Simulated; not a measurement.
Subject: the reaction energy. Reaction: Pr2SO6 (C2/c) → Pr2SO2 (P-3m1) + 2 O2 (gas). The sign is products less reactants.

Pr2SO2 (P-3m1), 5 atoms in the cell; this is a cell whose start was taken from, or built on, an entry of a structure database, and that this text hasn't matched to a measured one; metallic (partly filled levels) with PBE; spin state with PBE: parallel moments, net moment 4.0 μB a cell, k-point mesh 12×12×6 on the run's own vectors.
```xyz
5
Lattice="3.9605 0.0000 0.0000 -1.9803 3.4299 0.0000 0.0000 0.0000 6.8119" Properties=species:S:1:pos:R:3 pbc="T T T"
Pr     1.9803     1.1433     4.8909
Pr     0.0000     2.2866     1.9210
S      0.0000     0.0000     0.0000
O      0.0000     2.2866     4.2812
O      1.9803     1.1433     2.5307
```

Pr2SO6 (C2/c), 18 atoms in the cell; this is a cell whose start was taken from, or built on, an entry of a structure database, and that this text hasn't matched to a measured one; spin state with PBE: parallel moments, net moment 8.0 μB a cell, k-point mesh 8×8×4 on the run's own vectors.
```xyz
18
Lattice="0.0000 -4.2703 0.0000 -7.0950 2.1352 0.0200 2.4493 0.0000 -7.9552" Properties=species:S:1:pos:R:3 pbc="T T T"
Pr    -2.4495     0.0253    -7.2711
Pr    -2.1962    -2.1605    -0.6642
Pr    -0.9716    -2.1099    -4.6418
Pr    -3.6741    -0.0253    -3.2935
S      0.6123    -4.0202    -1.9888
S      1.8369    -0.2501    -5.9664
O      0.6550    -3.6871    -6.3204
O     -5.3007     1.5519    -1.6148
O     -4.0761    -1.5519    -5.5925
O     -0.5696    -0.5832    -2.3428
O     -3.2028    -0.0612    -0.9737
O     -1.4429    -2.0740    -6.9615
O     -2.6676    -2.1963    -2.9839
O     -1.9781     0.0612    -4.9513
O      0.9614    -3.1409    -3.1543
O     -5.6071     1.0057    -4.7809
O     -6.8318    -1.0057    -0.8033
O      2.1861    -1.1295    -7.1320
```

An isolated O2 molecule (triplet) in a box of 11 × 11 × 13 Å.

Plane-wave PAW calculations with the program, its default PAW set, cutoff 420 eV. The structures are at rest with PBE; other levels are single points on them. Neutral cells; Fermi-Dirac smearing of at most 0.05 eV in the solids, energies taken to zero width. The lattices are those relaxed with PBE, so at other levels the solids can be strained, which adds to the spread. Larger cells are relaxed on a coarser mesh till forces fall under 0.03 eV/Å, which some starts already meet. The PAW files were made for PBE and serve at the other functionals too. Space groups of crystals are read within 0.01 Å. No zero-point or thermal terms. No structure search was made; lower ones may exist. The runs are scalar-relativistic, without spin-orbit coupling. Runs with 4f elements can settle in higher electronic states, so these values are less sure. Spin states are those reached from the starting moments, not proven ground states. Where moments are parallel, another order may lie lower.

### Question
What is the computed value (LDA)?

### Answer
10.13 eV, for Pr2SO6 (C2/c) → Pr2SO2 (P-3m1) + 2 O2 (gas).

### Question
What do the other levels give, and how wide is the spread?

### Answer
```
Functional  value (eV)  less LDA
----------  ----------  --------
PBEsol            8.81     -1.32
```

The levels shown span 1.32 eV, from PBEsol (8.81) to LDA (10.13).
